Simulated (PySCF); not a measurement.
Gas-phase reaction: 3 H3SiGeH3 + 2 H → Ge3H8 + 3 SiH4

Method: PySCF energies plus ideal-gas RRHO corrections (1 bar). † marks an energy on the PBE0/def2-TZVP geometry and frequencies; other levels use their own. Open shells (unrestricted): H (multiplicity 2); the rest are closed-shell singlets. Ge: all electrons, no relativistic terms. The harmonic model lacks anharmonicity and excited electronic states, which grow with temperature; levels with a mode under 35 cm⁻¹ are left out. Internal rotation in H3SiGeH3, Ge3H8 is treated as a harmonic vibration of one conformer, which makes the entropy rough.

ΔH° and ΔS° at 298 K: BLYP/def2-TZVP† -472 kJ, -107 J/K; M06-2X/def2-TZVP† -468 kJ, -107 J/K; PBE0/def2-TZVP -438 kJ, -107 J/K; r2SCAN/def2-TZVP† -450 kJ, -107 J/K; LDA/def2-TZVP† -464 kJ, -107 J/K.

### Question
With the heat capacities included, give log10 K (1 bar) at 500, 1000, 1200, 1800, 2000 K from BLYP/def2-TZVP†, M06-2X/def2-TZVP†, PBE0/def2-TZVP, r2SCAN/def2-TZVP†, LDA/def2-TZVP†.

### Answer
```json
[
 {"T (K)": "500", "BLYP/def2-TZVP†": "43.5", "M06-2X/def2-TZVP†": "43.1", "PBE0/def2-TZVP": "39.9", "r2SCAN/def2-TZVP†": "41.2", "LDA/def2-TZVP†": "42.6"},
 {"T (K)": "1000", "BLYP/def2-TZVP†": "18.2", "M06-2X/def2-TZVP†": "18.0", "PBE0/def2-TZVP": "16.4", "r2SCAN/def2-TZVP†": "17.1", "LDA/def2-TZVP†": "17.8"},
 {"T (K)": "1200", "BLYP/def2-TZVP†": "13.9", "M06-2X/def2-TZVP†": "13.7", "PBE0/def2-TZVP": "12.4", "r2SCAN/def2-TZVP†": "12.9", "LDA/def2-TZVP†": "13.5"},
 {"T (K)": "1800", "BLYP/def2-TZVP†": "6.6", "M06-2X/def2-TZVP†": "6.5", "PBE0/def2-TZVP": "5.6", "r2SCAN/def2-TZVP†": "6.0", "LDA/def2-TZVP†": "6.4"},
 {"T (K)": "2000", "BLYP/def2-TZVP†": "5.2", "M06-2X/def2-TZVP†": "5.1", "PBE0/def2-TZVP": "4.3", "r2SCAN/def2-TZVP†": "4.6", "LDA/def2-TZVP†": "4.9"}
]
```
